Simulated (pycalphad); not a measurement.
**Phase fractions of Al-5.67Sn (at.%)**

CALPHAD calculation (pycalphad, COST 507 light-alloy database (1999)), 1 atm. The data set is of 1999 and partly superseded. Phase fractions are per mole of atoms.

```csv
T (K),LIQUID,FCC_A1,BCT_A5
920,1.000,-,-
880,0.415,0.585,-
840,[?],[?],-
800,0.083,0.917,-
760,0.073,0.927,-
720,0.068,0.932,-
680,[?],[?],-
640,0.062,0.938,-
600,0.060,0.940,-
560,0.059,0.941,-
520,0.058,0.942,-
480,-,0.943,0.057
440,-,0.943,0.057
400,-,0.943,0.057
360,-,0.943,0.057
```

### Question
Some entries are withheld; supply them.

### Answer

- 840, LIQUID: 0.105
- 840, FCC_A1: 0.895
- 680, LIQUID: 0.064
- 680, FCC_A1: 0.936

FCC_A1 is fcc; BCT_A5 is bct (Sn).
